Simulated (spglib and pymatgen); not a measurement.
The cell below is in an arbitrary setting: basis, origin, orientation and order of atoms are not standard.

```yaml
crystal:
  lattice:
    - [-1.02347, 4.56353, 8.22754]
    - [-5.35773, 13.66397, 8.08373]
    - [-1.26157, -6.96038, -7.18234]
  atoms:
    - { symbol: Cl, position: [0.71900, 0.23688, 0.54612] }
    - { symbol: Cl, position: [0.35540, 0.66868, 0.47792] }
    - { symbol: Cl, position: [0.07130, 0.88458, 0.19382] }
    - { symbol: Cl, position: [0.00310, 0.66868, 0.47792] }
    - { symbol: Cl, position: [0.07130, 0.23688, 0.54612] }
    - { symbol: Cl, position: [0.00310, 0.02098, 0.83022] }
    - { symbol: Lu, position: [0.62054, 0.78611, 0.09536] }
    - { symbol: Lu, position: [0.45387, 0.11944, 0.92869] }
```

Q: Reduce this cell to its standard setting and name the space group.

A: Hexagonal, point group 6/mmm, Pearson symbol hP8; the primitive cell holds 8 atoms. Sites, in one of the equivalent choices of origin:

Space group P6₃/mmc (No. 194); a = 9.464 Å, b = 9.464 Å, c = 3.473 Å, α = 90.00°, β = 90.00°, γ = 120.00°

```json
[
 {"atom": "Lu", "site": "2d", "symmetry": "-6m2", "x": "0.6667", "y": "0.3333", "z": "0.2500"},
 {"atom": "Cl", "site": "6h", "symmetry": "mm2", "x": "0.2159", "y": "0.4318", "z": "0.2500"}
]
```

Structure: Materials Project mp-865324, relaxed with DFT. Analysis: spglib and pymatgen, 0.01 Å.
